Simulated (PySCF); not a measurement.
Gas-phase reaction: SnH₂Cl₂ + SnH₂ ⇌ SnCl₂ + SnH₄

Energies from PySCF (xtb for GFN2), thermal terms from the rigid-rotor harmonic-oscillator model, ideal gas at 1 bar. † marks an energy on the PBE0/def2-TZVP geometry and frequencies; other levels use their own. MP2 and CCSD(T) freeze the core. All species are closed-shell singlets. Sn: scalar-relativistic def2 core potential, no spin-orbit coupling. SnH₂Cl₂, SnH₂: computed as isolated molecules; such fragments, hydroxides, amides, oligomers or adducts are transient or little studied in the gas. MP2 isn't extrapolated to the basis-set limit. CCSD(T) isn't extrapolated to the basis-set limit.

GFN2-xTB gives ΔH°(298 K) = -143 kJ.

**Question.** What do ωB97X-V/def2-TZVP†, MP2/def2-SVP†, CCSD(T)/def2-TZVPP† give?

**Answer.** ωB97X-V/def2-TZVP†: -113 kJ; MP2/def2-SVP†: -105 kJ; CCSD(T)/def2-TZVPP†: -112 kJ. For scale, ΔH°(298 K) is -143 kJ at this level, -114 kJ at ωB97M-V/def2-TZVP†, and runs from -143 to -98 kJ over the 18 levels computed († marks an energy on the PBE0/def2-TZVP geometry).
